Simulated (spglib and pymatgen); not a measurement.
Space group C2/c (No. 15); a = 10.9604 Å, b = 10.6717 Å, c = 7.4909 Å, α = γ = 90.00°, β = 130.31°

```json
[
 {"atom": "Y", "site": "4e", "symmetry": "2", "x": "0.0000", "y": "0.2240", "z": "0.2500"},
 {"atom": "Tl", "site": "4e", "symmetry": "2", "x": "0.0000", "y": "0.2059", "z": "0.7500"},
 {"atom": "W", "site": "8f", "symmetry": "1", "x": "0.1954", "y": "0.4947", "z": "0.2179"},
 {"atom": "O", "site": "8f", "symmetry": "1", "x": "0.3129", "y": "0.0666", "z": "0.0595"},
 {"atom": "O", "site": "8f", "symmetry": "1", "x": "0.2184", "y": "0.1564", "z": "0.6244"},
 {"atom": "O", "site": "8f", "symmetry": "1", "x": "0.0198", "y": "0.3901", "z": "0.4667"},
 {"atom": "O", "site": "8f", "symmetry": "1", "x": "0.1310", "y": "0.0862", "z": "0.1900"}
]
```

Generate every atomic position in the conventional cell.

48 atoms, in fractional coordinates:

```tsv
atom	x	y	z
Y	0.0000	0.2240	0.2500
Y	0.0000	0.7760	0.7500
Y	0.5000	0.2760	0.7500
Y	0.5000	0.7240	0.2500
Tl	0.0000	0.2059	0.7500
Tl	0.0000	0.7941	0.2500
Tl	0.5000	0.2941	0.2500
Tl	0.5000	0.7059	0.7500
W	0.1954	0.4947	0.2179
W	0.1954	0.5053	0.7179
W	0.3046	0.0053	0.7821
W	0.3046	0.9947	0.2821
W	0.6954	0.0053	0.7179
W	0.6954	0.9947	0.2179
W	0.8046	0.4947	0.2821
W	0.8046	0.5053	0.7821
O	0.1871	0.4334	0.9405
O	0.1871	0.5666	0.4405
O	0.3129	0.0666	0.0595
O	0.3129	0.9334	0.5595
O	0.6871	0.0666	0.4405
O	0.6871	0.9334	0.9405
O	0.8129	0.4334	0.5595
O	0.8129	0.5666	0.0595
O	0.2184	0.1564	0.6244
O	0.2184	0.8436	0.1244
O	0.2816	0.3436	0.3756
O	0.2816	0.6564	0.8756
O	0.7184	0.3436	0.1244
O	0.7184	0.6564	0.6244
O	0.7816	0.1564	0.8756
O	0.7816	0.8436	0.3756
O	0.0198	0.3901	0.4667
O	0.0198	0.6099	0.9667
O	0.4802	0.1099	0.5333
O	0.4802	0.8901	0.0333
O	0.5198	0.1099	0.9667
O	0.5198	0.8901	0.4667
O	0.9802	0.3901	0.0333
O	0.9802	0.6099	0.5333
O	0.1310	0.0862	0.1900
O	0.1310	0.9138	0.6900
O	0.3690	0.4138	0.8100
O	0.3690	0.5862	0.3100
O	0.6310	0.4138	0.6900
O	0.6310	0.5862	0.1900
O	0.8690	0.0862	0.3100
O	0.8690	0.9138	0.8100
```

Coordinates from mp-1207646 of the Materials Project (computed, not measured). Worked out with spglib and pymatgen to 0.01 Å.
